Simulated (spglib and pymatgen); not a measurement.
```
CELL_PARAMETERS angstrom
     -2.98394     2.98394     4.47270
      2.98394    -2.98394     4.47270
      2.98394     2.98394    -4.47270
ATOMIC_POSITIONS crystal
  Ni 0.25000 0.75000 0.50000
  Ni 0.50000 0.50000 0.00000
  Rh 0.87500 0.12500 0.25000
  Rh 0.87500 0.12500 0.75000
  Rh 0.87500 0.62500 0.75000
  Rh 0.37500 0.12500 0.25000
  O  0.61616 0.35637 0.25979
  O  0.64363 0.90342 0.25979
  O  0.09658 0.35637 0.74021
  O  0.64363 0.38384 0.74021
  O  0.13384 0.89363 0.24021
  O  0.10637 0.34658 0.24021
  O  0.65342 0.89363 0.75979
  O  0.10637 0.86616 0.75979
```

**Question.** Give it as an XYZ file.

**Answer.** 
```xyz
14
Lattice="-2.9839 2.9839 4.4727 2.9839 -2.9839 4.4727 2.9839 2.9839 -4.4727" Properties=species:S:1:pos:R:3 pbc="T T T"
Ni     2.9839     0.0000     2.2363
Ni     0.0000     0.0000     4.4727
Rh    -1.4920     2.9839     3.3545
Rh     0.0000     4.4759     1.1182
Rh     1.4920     2.9839     3.3545
Rh     0.0000     1.4920     1.1182
O      0.0000     1.5504     3.1879
O      1.5504     0.0000     5.7575
O      2.9839     1.4335    -1.2848
O      1.4335     2.9839     1.2848
O      2.9839    -1.5504     3.5212
O      1.4335     0.0000     0.9515
O      2.9839     1.5504     3.5212
O      4.5343     0.0000     0.9515
```

Coordinates from mp-636519 of the Materials Project (computed, not measured). Worked out with spglib and pymatgen to 0.01 Å.
